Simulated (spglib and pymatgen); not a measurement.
Total pair distribution g(r) of the ideal crystal, all pairs weighted alike, broadened by a Gaussian of σ = 0.08 Å:

```
r (Å) | g(r)
      1.9 |  0.00
      2.0 |  0.01
      2.1 | ### 0.44
      2.2 | ###################### 2.86
      2.3 | ############################## 3.95
      2.4 | ######### 1.15
      2.5 | # 0.07
      2.6 | # 0.08
      2.7 | ##### 0.64
      2.8 | ########## 1.29
      2.9 | ############## 1.78
      3.0 | ############# 1.66
      3.1 | ### 0.40
      3.2 | # 0.19
      3.3 | ######## 1.04
      3.4 | ########## 1.35
      3.5 | ##### 0.69
      3.6 | ##### 0.71
      3.7 | ######### 1.15
      3.8 | ##################### 2.73
      3.9 | ############# 1.71
      4.0 | ## 0.23
      4.1 |  0.01
      4.2 |  0.02
      4.3 | #### 0.50
      4.4 | ################## 2.33
      4.5 | #################### 2.60
      4.6 | ####### 0.96
      4.7 | ######## 1.01
      4.8 | ############ 1.58
      4.9 | ###### 0.81
      5.0 | ### 0.43
      5.1 | ##### 0.72
      5.2 | ###### 0.82
      5.3 | ###### 0.84
      5.4 | ### 0.33
      5.5 | ## 0.25
      5.6 | ## 0.21
      5.7 | # 0.18
      5.8 | ######## 1.06
      5.9 | ################ 2.05
      6.0 | ########### 1.45
```

To which candidate does the pair distribution belong?
A) DyTlSe2, R-3m, hexagonal axes (No. 166), a = b = 4.1644 Å, c = 23.1903 Å, α = β = 90.00°, γ = 120.00°
B) DyHSe, P-6m2 (No. 187), a = b = 3.8269 Å, c = 3.9063 Å, α = β = 90.00°, γ = 120.00°
C) PbSeO3, P2₁/m (No. 11), a = 4.5439 Å, b = 5.5366 Å, c = 6.5904 Å, α = γ = 90.00°, β = 106.66°
D) Dy2SeO2, P-3m1 (No. 164), a = b = 3.8237 Å, c = 6.7888 Å, α = β = 90.00°, γ = 120.00°

D, Dy2SeO2, P-3m1 (No. 164), a = b = 3.8237 Å, c = 6.7888 Å, α = β = 90.00°, γ = 120.00°

Other candidates: DyTlSe2, DFT-relaxed, Materials Project mp-568062; PbSeO3, DFT-relaxed, Materials Project mp-20716; DyHSe, DFT-relaxed, Materials Project mp-1207186.

Coordinates from mp-769284 of the Materials Project (computed, not measured). (spglib and pymatgen; tolerance 0.01 Å.)
